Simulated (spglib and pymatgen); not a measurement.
Total pair distribution g(r) of the ideal crystal, all pairs weighted alike, broadened by a Gaussian of σ = 0.08 Å:

(r (Å), g(r)): (2.6, 0.00); (2.7, 0.18); (2.8, 1.45); (2.9, 2.51); (3.0, 1.12); (3.1, 1.48); (3.2, 1.99); (3.3, 0.59); (3.4, 0.04); (3.5, 0.00); (3.6, 0.00); (3.7, 0.00); (3.8, 0.00); (3.9, 0.19); (4.0, 1.50); (4.1, 2.78); (4.2, 3.39); (4.3, 4.76); (4.4, 2.88); (4.5, 2.23); (4.6, 0.80); (4.7, 0.06); (4.8, 0.00); (4.9, 0.00); (5.0, 0.02); (5.1, 0.35); (5.2, 1.69); (5.3, 1.69); (5.4, 0.36); (5.5, 0.02); (5.6, 0.03); (5.7, 0.20); (5.8, 0.31); (5.9, 0.36); (6.0, 1.64)

**Question.** Which structure gives this pair distribution?
A) Cs2LiNdBr6, Fm-3m (No. 225), a = b = c = 11.3712 Å, α = β = γ = 90.00°
B) Cs2KNdBr6, Fm-3m (No. 225), a = b = c = 12.1307 Å, α = β = γ = 90.00°
C) Cs2KYBr6, Fm-3m (No. 225), a = b = c = 11.9396 Å, α = β = γ = 90.00°

**Answer.** B, Cs2KNdBr6, Fm-3m (No. 225), a = b = c = 12.1307 Å, α = β = γ = 90.00°

Other candidates: Cs2LiNdBr6, DFT-relaxed, Materials Project mp-1111845; Cs2KYBr6, DFT-relaxed, Materials Project mp-1112842.

Coordinates from mp-1112758 of the Materials Project (computed, not measured). (spglib and pymatgen; tolerance 0.01 Å.)
